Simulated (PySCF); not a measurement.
A run for PySCF: R-M06-2X/def2-TZVPP on CH6SiSn (SMILES [CH3][Sn][SiH3]), a point of a torsion scan. Elements past Kr take the def2 small-core potentials; no spin–orbit coupling.

```python
from pyscf import gto, dft

mol = gto.M(
    atom='''
    C     1.82499185   -0.09772016    0.08943112
    Sn    0.41763321    0.85634349   -1.39059089
    Si   -1.71629237    0.13402379   -0.06346919
    H     1.64176913   -1.16909242    0.16781853
    H     2.87486408    0.03152454   -0.17261948
    H     1.68755542    0.31925097    1.08676188
    H    -1.52500635   -0.62900141    1.18052938
    H    -2.64526975   -0.70874155   -0.84017150
    H    -2.56623604    1.26397049    0.35779250
    ''',
    basis='def2-tzvpp',
    ecp={'Sn': 'def2-tzvpp'},
    charge=0, spin=0, verbose=4, max_memory=1800)
mf = dft.RKS(mol, xc='m062x').density_fit(auxbasis='def2-universal-jkfit')
mf.grids.level = 4
mf.conv_tol = 1e-9
mf.max_cycle = 150
mf.kernel()
mf.dip_moment()
```

Program output:

```
PySCF version 2.14.0

[INPUT] verbose = 4
[INPUT] num. atoms = 9
[INPUT] num. electrons = 48
[INPUT] charge = 0
[INPUT] spin (= nelec alpha-beta = 2S) = 0
[INPUT] symmetry False subgroup None
[INPUT] Mole.unit = angstrom
[INPUT] Symbol           X                Y                Z      unit          X                Y                Z       unit  Magmom
[INPUT]  1 C      1.824991850000  -0.097720160000   0.089431120000 AA    3.448734776063  -0.184664339249   0.169000323813 Bohr   0.0
[INPUT]  2 Sn     0.417633210000   0.856343490000  -1.390590890000 AA    0.789212387423   1.618254664654  -2.627835933415 Bohr   0.0
[INPUT]  3 Si    -1.716292370000   0.134023790000  -0.063469190000 AA   -3.243322528981   0.253268257276  -0.119939386448 Bohr   0.0
[INPUT]  4 H      1.641769130000  -1.169092420000   0.167818530000 AA    3.102494015465  -2.209264488105   0.317131060327 Bohr   0.0
[INPUT]  5 H      2.874864080000   0.031524540000  -0.172619480000 AA    5.432705756550   0.059572746803  -0.326203540965 Bohr   0.0
[INPUT]  6 H      1.687555420000   0.319250970000   1.086761880000 AA    3.189017563825   0.603296898302   2.053682315817 Bohr   0.0
[INPUT]  7 H     -1.525006350000  -0.629001410000   1.180529380000 AA   -2.881844339723  -1.188640396865   2.230877210203 Bohr   0.0
[INPUT]  8 H     -2.645269750000  -0.708741550000  -0.840171500000 AA   -4.998835353097  -1.339327422600  -1.587694032665 Bohr   0.0
[INPUT]  9 H     -2.566236040000   1.263970490000   0.357792500000 AA   -4.849483286588   2.388558055632   0.676129834423 Bohr   0.0

nuclear repulsion = 162.561038708106
number of shells = 77
number of NR pGTOs = 296
number of NR cGTOs = 207
basis = def2-tzvpp
ecp = {'Sn': 'def2-tzvpp'}


******** <class 'pyscf.df.df_jk.DFRKS'> ********
method = DFRKS
initial guess = minao
damping factor = 0
level_shift factor = 0
DIIS = <class 'pyscf.scf.diis.CDIIS'>
diis_start_cycle = 1
diis_space = 8
diis_damp = 0
SCF conv_tol = 1e-09
SCF conv_tol_grad = None
SCF max_cycles = 150
direct_scf = False
XC library pyscf.dft.libxc version 7.1.2
    S. Lehtola, C. Steigemann, M. J. T. Oliveira, and M. A. L. Marques,  SoftwareX 7, 1–5 (2018)
XC functionals = m062x
    Y. Zhao and D. G. Truhlar,  Theor. Chem. Acc. 120, 215 (2008)
    Y. Zhao and D. G. Truhlar,  Theor. Chem. Acc. 120, 215 (2008)
radial grids:
    Treutler-Ahlrichs [JCP 102, 346 (1995); DOI:10.1063/1.469408] (M4) radial grids

becke partition: Becke, JCP 88, 2547 (1988); DOI:10.1063/1.454033
pruning grids: <function nwchem_prune>
grids dens level: 4
symmetrized grids: False
atomic radii adjust function: <function treutler_atomic_radii_adjust>
small_rho_cutoff = 0
Set gradient conv threshold to 3.16228e-05
Initial guess from minao.
tot grids = 183904
******** <class 'pyscf.df.df.DF'> ********
auxbasis = def2-universal-jkfit
init E= -508.290328791503
  HOMO = -0.573493075894987  LUMO = -0.553783875879481  gap/eV = 0.53631
cycle= 1 E= -543.461243572548  delta_E= -35.2  |g|= 2.77  |ddm|= 30.9
  HOMO = -0.0571645271014935  LUMO = -0.0557237343626843  gap/eV = 0.03921
cycle= 2 E= -531.242832152966  delta_E= 12.2  |g|= 8.44  |ddm|= 21.4
  HOMO = -0.130794640734174  LUMO = -0.0251022541344493  gap/eV = 2.87604
cycle= 3 E= -545.243445475412  delta_E=  -14  |g|= 0.859  |ddm|=   20
  HOMO = -0.232991968808591  LUMO = -0.0704728427997263  gap/eV = 4.42237
cycle= 4 E= -545.366845307446  delta_E= -0.123  |g|= 0.21  |ddm|= 1.12
  HOMO = -0.25720519665863  LUMO = -0.0847061322448258  gap/eV = 4.69394
cycle= 5 E= -545.381054476914  delta_E= -0.0142  |g|= 0.114  |ddm|= 0.485
  HOMO = -0.263689402606695  LUMO = -0.0860841829334984  gap/eV = 4.83288
cycle= 6 E= -545.384049852955  delta_E= -0.003  |g|= 0.0279  |ddm|= 0.129
  HOMO = -0.261538589028646  LUMO = -0.0821931717204849  gap/eV = 4.88024
cycle= 7 E= -545.384273468043  delta_E= -0.000224  |g|= 0.0091  |ddm|= 0.0337
  HOMO = -0.260359285417441  LUMO = -0.0808128799663675  gap/eV = 4.88571
cycle= 8 E= -545.384300452988  delta_E= -2.7e-05  |g|= 0.00243  |ddm|= 0.0137
  HOMO = -0.260453516991201  LUMO = -0.0808830677432194  gap/eV = 4.88636
cycle= 9 E= -545.384302999146  delta_E= -2.55e-06  |g|= 0.000554  |ddm|= 0.0045
  HOMO = -0.260469343564697  LUMO = -0.0809067236554961  gap/eV = 4.88615
cycle= 10 E= -545.384303146485  delta_E= -1.47e-07  |g|= 0.000155  |ddm|= 0.0012
  HOMO = -0.260475633162446  LUMO = -0.0809127316741884  gap/eV = 4.88616
cycle= 11 E= -545.384303154606  delta_E= -8.12e-09  |g|= 4.13e-05  |ddm|= 0.000287
  HOMO = -0.260474940563872  LUMO = -0.0809125181417217  gap/eV = 4.88614
cycle= 12 E= -545.384303155266  delta_E= -6.6e-10  |g|= 1.05e-05  |ddm|= 0.000108
  HOMO = -0.26047459569366  LUMO = -0.080911890390076  gap/eV = 4.88615
Extra cycle  E= -545.384303155299  delta_E= -3.33e-11  |g|= 4.88e-06  |ddm|= 2.76e-05
converged SCF energy = -545.384303155299
Dipole moment(X, Y, Z, Debye):  1.20122,  0.28193, -0.54364
```

The calculation finished and met its thresholds.

Cost: about 40 core-seconds (a rough figure).
